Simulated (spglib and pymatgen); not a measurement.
**Sr₂GdRuO₆ in C2/m**

Space group C2/m (No. 12); a = 9.973 Å, b = 5.789 Å, c = 5.873 Å, α = γ = 90.00°, β = 124.87°

| atom | site | symmetry | x | y | z |
|---|---|---|---|---|---|
| Sr | 4i | m | 0.2462 | 0.0000 | 0.7347 |
| Gd | 2a | 2/m | 0.0000 | 0.0000 | 0.0000 |
| Ru | 2d | 2/m | 0.0000 | 0.5000 | 0.5000 |
| O | 4i | m | 0.2698 | 0.0000 | 0.1861 |
| O | 8j | 1 | 0.0467 | 0.2640 | 0.3168 |

Q: List all atoms of the conventional cell.

A: 20 atoms, in fractional coordinates:

```csv
atom,x,y,z
Sr,0.2462,0.0000,0.7347
Sr,0.2538,0.5000,0.2653
Sr,0.7462,0.5000,0.7347
Sr,0.7538,0.0000,0.2653
Gd,0.0000,0.0000,0.0000
Gd,0.5000,0.5000,0.0000
Ru,0.0000,0.5000,0.5000
Ru,0.5000,0.0000,0.5000
O,0.2302,0.5000,0.8139
O,0.2698,0.0000,0.1861
O,0.7302,0.0000,0.8139
O,0.7698,0.5000,0.1861
O,0.0467,0.2640,0.3168
O,0.0467,0.7360,0.3168
O,0.4533,0.2360,0.6832
O,0.4533,0.7640,0.6832
O,0.5467,0.2360,0.3168
O,0.5467,0.7640,0.3168
O,0.9533,0.2640,0.6832
O,0.9533,0.7360,0.6832
```

Coordinates from mp-1080787 of the Materials Project (computed, not measured). By spglib and pymatgen, symprec 0.01 Å.
